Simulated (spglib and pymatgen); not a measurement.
```cif
data_La16O32S16Ti12
_chemical_formula_sum 'La16 Ti12 S16 O32'
_space_group_name_H-M_alt 'C2'
_space_group_IT_number 5
_space_group_name_Hall 'C 2y'
_cell_length_a 18.64744
_cell_length_b 3.89506
_cell_length_c 18.02295
_cell_angle_alpha 90.000
_cell_angle_beta 110.063
_cell_angle_gamma 90.000
loop_
_atom_site_label
_atom_site_type_symbol
_atom_site_symmetry_multiplicity
_atom_site_Wyckoff_symbol
_atom_site_fract_x
_atom_site_fract_y
_atom_site_fract_z
_atom_site_occupancy
La1 La 4 c 0.18890 0.50150 0.17690 1
La2 La 4 c 0.44980 0.00000 0.31560 1
La3 La 4 c 0.20260 0.00000 0.57100 1
La4 La 4 c 0.36550 0.99240 0.06260 1
Ti1 Ti 4 c 0.01010 0.00630 0.18850 1
Ti2 Ti 2 b 0.50000 0.50010 0.50000 1
Ti3 Ti 4 c 0.15010 0.99980 0.32880 1
Ti4 Ti 2 a 0.00000 0.81640 0.00000 1
S1 S 4 c 0.36650 0.49880 0.19050 1
S2 S 4 c 0.21670 0.49990 0.69820 1
S3 S 4 c 0.42290 0.00000 0.52830 1
S4 S 4 c 0.21150 0.00310 0.06420 1
O1 O 4 c 0.04320 0.99870 0.30710 1
O2 O 4 c 0.21540 0.00010 0.43510 1
O3 O 4 c 0.06740 0.00000 0.60490 1
O4 O 4 c 0.11400 0.00110 0.20250 1
O5 O 4 c 0.00650 0.49550 0.80940 1
O6 O 4 c 0.07440 0.52680 0.05160 1
O7 O 4 c 0.16490 0.50010 0.32180 1
O8 O 4 c 0.45740 0.48980 0.07560 1
```

Question: Do the factor-group analysis of the Γ-point phonons.

Answer: Point group 2, 38 atoms in the primitive cell, 114 modes. Γ = 56A + 58B. Acoustic: A + 2B. IR active: 55A + 56B. Raman active: 55A + 56B. Silent: none. (Labels as in phonopy's character tables, standard setting.)

Question: Can this crystal be polar, piezoelectric or chiral, and how many independent tensor components has it?

Answer: 
```
Property                                                                                                    Result
------------------------  ----------------------------------------------------------------------------------------
Point group                                                                                                      2
Centre of inversion                                                                                             no
Chiral (Sohncke) group                                                                                         yes
Spontaneous polarisation                                                                     allowed, components y
Dielectric tensor                                                       4 independent; non-zero ε11, ε22, ε33, ε13
Piezoelectric tensor                                8 independent; non-zero d14, d16, d21, d22, d23, d25, d34, d36
Elastic tensor            13 independent; non-zero C11, C12, C13, C15, C22, C23, C25, C33, C35, C44, C46, C55, C66
```

(Cartesian frame: b along y, a along x; Voigt indices.)

The structure is the DFT-relaxed one (GGA, GGA+U or r2SCAN) of Materials Project entry mp-1223217. (spglib and pymatgen; tolerance 0.01 Å.)
